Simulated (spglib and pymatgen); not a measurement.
Space group P-1 (No. 2); a = 6.7052 Å, b = 7.0084 Å, c = 7.4652 Å, α = 64.62°, β = 69.06°, γ = 71.25°

```csv
atom,site,symmetry,x,y,z
Co,1d,-1,0.5000,0.0000,0.0000
Re,2i,1,0.0844,0.3235,0.2911
H,2i,1,0.3899,0.6980,0.3580
H,2i,1,0.6825,0.0124,0.2756
H,2i,1,0.6234,0.5943,0.2496
H,2i,1,0.7459,0.1997,0.0573
O,2i,1,0.2080,0.1149,0.1905
O,2i,1,0.1320,0.5696,0.0988
O,2i,1,0.1975,0.2713,0.4893
O,2i,1,0.1992,0.6692,0.6128
O,2i,1,0.6782,0.0719,0.1324
O,2i,1,0.4896,0.7002,0.2228
```

Question: Expand the sites to the full conventional cell.

Answer: 23 atoms, in fractional coordinates:

```tsv
atom	x	y	z
Co	0.5000	0.0000	0.0000
Re	0.0844	0.3235	0.2911
Re	0.9156	0.6765	0.7089
H	0.3899	0.6980	0.3580
H	0.6101	0.3020	0.6420
H	0.3175	0.9876	0.7244
H	0.6825	0.0124	0.2756
H	0.3766	0.4057	0.7504
H	0.6234	0.5943	0.2496
H	0.2541	0.8003	0.9427
H	0.7459	0.1997	0.0573
O	0.2080	0.1149	0.1905
O	0.7920	0.8851	0.8095
O	0.1320	0.5696	0.0988
O	0.8680	0.4304	0.9012
O	0.1975	0.2713	0.4893
O	0.8025	0.7287	0.5107
O	0.1992	0.6692	0.6128
O	0.8008	0.3308	0.3872
O	0.3218	0.9281	0.8676
O	0.6782	0.0719	0.1324
O	0.4896	0.7002	0.2228
O	0.5104	0.2998	0.7772
```

The structure is the DFT-relaxed one (GGA, GGA+U or r2SCAN) of Materials Project entry mp-753358. Worked out with spglib and pymatgen to 0.01 Å.
